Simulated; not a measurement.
Breaking a bond: GeH, doublet.

CASSCF(5,5)/cc-pVDZ.

The active space was taken from AVAS on the full valence shells. The lowest solution found at each distance is kept, so the active orbitals can change their character along the curve. Natural occupation numbers of the active orbitals:

```json
[
 {"R / Å": "1.19", "occupations": "1.99 1.94 1.00 0.06 0.01"},
 {"R / Å": "1.28", "occupations": "1.99 1.94 1.00 0.06 0.02"},
 {"R / Å": "1.35", "occupations": "1.99 1.94 1.00 0.06 0.02"},
 {"R / Å": "1.42", "occupations": "1.98 1.94 1.00 0.05 0.02"},
 {"R / Å": "1.52", "occupations": "1.98 1.94 1.00 0.05 0.03"},
 {"R / Å": "1.55", "occupations": "1.98 1.94 1.00 0.05 0.03"},
 {"R / Å": "1.60", "occupations": "1.98 1.94 1.00 0.05 0.03"},
 {"R / Å": "1.63", "occupations": "1.98 1.94 1.00 0.05 0.03"},
 {"R / Å": "1.69", "occupations": "1.97 1.94 1.00 0.05 0.04"},
 {"R / Å": "1.77", "occupations": "1.97 1.94 1.00 0.05 0.04"},
 {"R / Å": "1.88", "occupations": "1.97 1.93 1.00 0.06 0.05"},
 {"R / Å": "1.97", "occupations": "1.96 1.92 1.00 0.07 0.04"},
 {"R / Å": "2.15", "occupations": "1.96 1.89 1.00 0.10 0.04"},
 {"R / Å": "2.44", "occupations": "1.96 1.82 1.00 0.18 0.04"},
 {"R / Å": "2.64", "occupations": "1.96 1.74 1.00 0.26 0.04"},
 {"R / Å": "2.83", "occupations": "1.96 1.65 1.00 0.35 0.04"},
 {"R / Å": "3.21", "occupations": "1.97 1.44 1.00 0.56 0.04"},
 {"R / Å": "3.59", "occupations": "1.97 1.27 1.00 0.73 0.03"},
 {"R / Å": "3.88", "occupations": "1.97 1.19 1.00 0.81 0.03"},
 {"R / Å": "4.29", "occupations": "1.97 1.11 1.00 0.89 0.03"},
 {"R / Å": "4.82", "occupations": "1.97 1.05 1.00 0.95 0.03"},
 {"R / Å": "5.69", "occupations": "1.97 1.00 1.00 1.00 0.03"},
 {"R / Å": "6.43", "occupations": "1.97 1.00 1.00 1.00 0.03"}
]
```
